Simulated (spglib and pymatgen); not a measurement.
```cif
data_Au4Tl8
_chemical_formula_sum 'Tl8 Au4'
_space_group_name_H-M_alt 'I4/mcm'
_space_group_IT_number 140
_space_group_name_Hall '-I 4 2c'
_cell_length_a 7.34994
_cell_length_b 7.34994
_cell_length_c 5.69073
_cell_angle_alpha 90.000
_cell_angle_beta 90.000
_cell_angle_gamma 90.000
loop_
_atom_site_label
_atom_site_type_symbol
_atom_site_symmetry_multiplicity
_atom_site_Wyckoff_symbol
_atom_site_fract_x
_atom_site_fract_y
_atom_site_fract_z
_atom_site_occupancy
Tl1 Tl 8 h 0.15465 0.34535 0.00000 1
Au1 Au 4 a 0.00000 0.00000 0.25000 1
```

Problem. How many optical modes are there at Γ, of which symmetry, and which show in IR and Raman spectra?

Solution. Point group 4/mmm, 6 atoms in the primitive cell, 18 modes. Γ = A1g + 2A2g + B1g + B2g + 2Eg + 2A2u + B1u + 3Eu. Acoustic: A2u + Eu. IR active: A2u + 2Eu. Raman active: A1g + B1g + B2g + 2Eg. Silent: 2A2g + B1u. (Labels as in phonopy's character tables, standard setting.)

Coordinates from mp-30571 of the Materials Project (computed, not measured). Analysis: spglib and pymatgen, 0.01 Å.
